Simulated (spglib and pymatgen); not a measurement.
Space group Amm2 (No. 38); a = 8.7065 Å, b = 7.4236 Å, c = 6.3901 Å, α = β = γ = 90.00°

```json
[
 {"atom": "Mn", "site": "2b", "symmetry": "mm2", "x": "0.5000", "y": "0.5000", "z": "0.0375"},
 {"atom": "Al", "site": "4d", "symmetry": "m..", "x": "0.0000", "y": "0.3168", "z": "0.2890"},
 {"atom": "Al", "site": "4e", "symmetry": "m..", "x": "0.5000", "y": "0.1830", "z": "0.2100"},
 {"atom": "Al", "site": "8f", "symmetry": "1", "x": "0.2491", "y": "0.3248", "z": "0.0009"},
 {"atom": "Al", "site": "4c", "symmetry": ".m.", "x": "0.1508", "y": "0.0000", "z": "0.1458"},
 {"atom": "Al", "site": "4c", "symmetry": ".m.", "x": "0.3496", "y": "0.0000", "z": "0.8546"},
 {"atom": "Fe", "site": "2a", "symmetry": "mm2", "x": "0.0000", "y": "0.0000", "z": "0.4605"}
]
```

In the conventional cell, repeated periodically, the Mn atom at (0.5000, 0.5000, 0.0375) of the first cell is removed; no atom relaxes.

Question: What space group results, and how do the sites split?

Answer: Orthorhombic, point group mm2 (order 4, from 4), Pearson symbol oP27. Geometry alone; nothing is said of energy. Sites in one of the equivalent settings:

Space group Pmm2 (No. 25); a = 7.4236 Å, b = 8.7065 Å, c = 6.3901 Å, α = β = γ = 90.00°

| atom | site | symmetry | x | y | z |
|---|---|---|---|---|---|
| Mn | 1b | mm2 | 0.0000 | 0.5000 | 0.4625 |
| Al | 2e | .m. | 0.1832 | 0.0000 | 0.2110 |
| Al | 2f | .m. | 0.1830 | 0.5000 | 0.7900 |
| Al | 4i | 1 | 0.1752 | 0.2491 | 0.4991 |
| Al | 2g | m.. | 0.0000 | 0.1508 | 0.8542 |
| Al | 2g | m.. | 0.0000 | 0.3496 | 0.1454 |
| Fe | 1a | mm2 | 0.0000 | 0.0000 | 0.5395 |
| Al | 2e | .m. | 0.3168 | 0.0000 | 0.7110 |
| Al | 2f | .m. | 0.3170 | 0.5000 | 0.2900 |
| Al | 4i | 1 | 0.3248 | 0.2491 | 0.9991 |
| Al | 2h | m.. | 0.5000 | 0.1508 | 0.3543 |
| Al | 2h | m.. | 0.5000 | 0.3496 | 0.6454 |
| Fe | 1c | mm2 | 0.5000 | 0.0000 | 0.0395 |

The structure is the DFT-relaxed one (GGA, GGA+U or r2SCAN) of Materials Project entry mp-1221672. Analysis: spglib and pymatgen, 0.01 Å.
